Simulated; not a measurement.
Calculation: frozen-core CCSD(T)/cc-pVTZ // PBE0-D4/def2-TZVP.

Input for the program:
```yaml
crystal:
  periodic: [false, false, false]
  atoms:
    - { symbol: O, position_ang: [1.470961, -1.341244, -0.007152] }
    - { symbol: C, position_ang: [1.249382, -0.169078, -0.024928] }
    - { symbol: N, position_ang: [-0.002327, 0.430442, -0.008307] }
    - { symbol: C, position_ang: [-1.247485, -0.181482, 0.03176] }
    - { symbol: O, position_ang: [-1.45637, -1.35578, 0.059608] }
    - { symbol: H, position_ang: [2.046348, 0.5994, -0.057946] }
    - { symbol: H, position_ang: [-0.007781, 1.438711, -0.027873] }
    - { symbol: H, position_ang: [-2.052729, 0.57903, 0.034837] }
basis:
  gaussian: { orbitals: cc-pVTZ }
correlation:
  method: ccsd_t
```

Output:

```
Functional definition: HF
1142 factors; integrals over basis functions are off by at most 1.2e-3 eV
mean field evaluation 1: about -7661.6204 eV, gradient 5.1e1 eV
mean field evaluation 2: about -7661.9046 eV, gradient 5.2e1 eV
mean field evaluation 4: about -7667.1582 eV, gradient 5.0e0 eV
mean field evaluation 8: about -7667.2623 eV, gradient 6.3e-1 eV
mean field evaluation 16: about -7661.6211 eV, gradient 5.1e1 eV
mean field -7667.26565111 eV, -281.7668156189 hartree, gradient 3.5e-6 eV, S^2 0.000000; 0 other end points of the search recorded, 0 dependent functions left out
5 core orbitals not correlated
reference -7667.26565111 eV, -281.7668156189 hartree; 14, 14 occupied and 173, 173 virtual orbitals, 1142 factors
second order -26.55244992 eV of doubles, -0.00000000 eV of singles
cycle   1  -25.90787585 eV  change    6.4e-1 eV  update   1.3e-1
cycle   2  -26.62662187 eV  change   -7.2e-1 eV  update   4.3e-2
cycle   3  -26.81077666 eV  change   -1.8e-1 eV  update   2.1e-2
cycle   4  -26.78715337 eV  change    2.4e-2 eV  update   5.6e-3
cycle   5  -26.78231447 eV  change    4.8e-3 eV  update   2.4e-3
cycle   6  -26.78411932 eV  change   -1.8e-3 eV  update   7.4e-4
cycle   7  -26.78379035 eV  change    3.3e-4 eV  update   2.6e-4
cycle   8  -26.78354467 eV  change    2.5e-4 eV  update   8.0e-5
cycle   9  -26.78355923 eV  change   -1.5e-5 eV  update   2.9e-5
perturbative correction -1.20879288 eV, -0.0444223188 hartree
Total energy: -7695.25800321 eV, -282.7955155847 hartree
```

Cost: about 4 core-minutes (a rough figure).
